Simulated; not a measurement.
## GaN in P6₄22

Space group P6₄22 (No. 181); a = b = 3.112 Å, c = 7.351 Å, α = β = 90.00°, γ = 120.00°

| atom | site | symmetry | x | y | z |
|---|---|---|---|---|---|
| Ga | 3d | 222 | 0.5000 | 0.0000 | 0.5000 |
| N | 3c | 222 | 0.5000 | 0.0000 | 0.0000 |

### Question
List all atoms of the conventional cell.

### Answer
6 atoms, in fractional coordinates:

| atom | x | y | z |
|---|---|---|---|
| Ga | 0.0000 | 0.5000 | 0.8333 |
| Ga | 0.5000 | 0.0000 | 0.5000 |
| Ga | 0.5000 | 0.5000 | 0.1667 |
| N | 0.0000 | 0.5000 | 0.3333 |
| N | 0.5000 | 0.0000 | 0.0000 |
| N | 0.5000 | 0.5000 | 0.6667 |

Cell and atoms are relaxed ones (r2SCAN+D4, not spin-polarised). This is a model phase: the elements were set into a structure type, and it need not exist. By spglib and pymatgen, symprec 0.01 Å.
